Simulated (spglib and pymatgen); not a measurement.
**Rh3Se8: one structure**

Space group R-3, hexagonal axes (No. 148); a = 8.5727 Å, b = 8.5727 Å, c = 10.2947 Å, α = 90.00°, β = 90.00°, γ = 120.00°

| atom | site | symmetry | x | y | z |
|---|---|---|---|---|---|
| Rh | 9e | -1 | 0.0000 | 0.5000 | 0.0000 |
| Se | 18f | 1 | 0.2591 | 0.0142 | 0.1272 |
| Se | 6c | 3. | 0.0000 | 0.0000 | 0.3795 |

### Question
Which reflections appear in the electron diffraction pattern down [101]?

### Answer
one of each Friedel pair, out to 0.74 1/Å (kinematic intensities, thin crystal, no double diffraction; above 0.5 % of the strongest):

| hkl | g (1/Å) | d (Å) | I (%) |
|---|---|---|---|
| 1 -1 -1 | 0.166 | 6.022 | 12 |
| 2 -2 -2 | 0.332 | 3.011 | 100 |
| 1 2 -1 | 0.369 | 2.707 | 6.4 |
| 030 | 0.404 | 2.475 | 28 |
| 2 1 -2 | 0.406 | 2.464 | 21 |
| 1 -4 -1 | 0.495 | 2.019 | 0.7 |
| 3 0 -3 | 0.498 | 2.007 | 8.6 |
| 3 -3 -3 | 0.498 | 2.007 | 3.5 |
| 2 -5 -2 | 0.618 | 1.617 | 30 |
| 4 -1 -4 | 0.622 | 1.608 | 28 |
| 4 -4 -4 | 0.664 | 1.505 | 18 |
| 2 4 -2 | 0.739 | 1.354 | 9.6 |

Coordinates from mp-1407 of the Materials Project (computed, not measured). (spglib and pymatgen; tolerance 0.01 Å.)
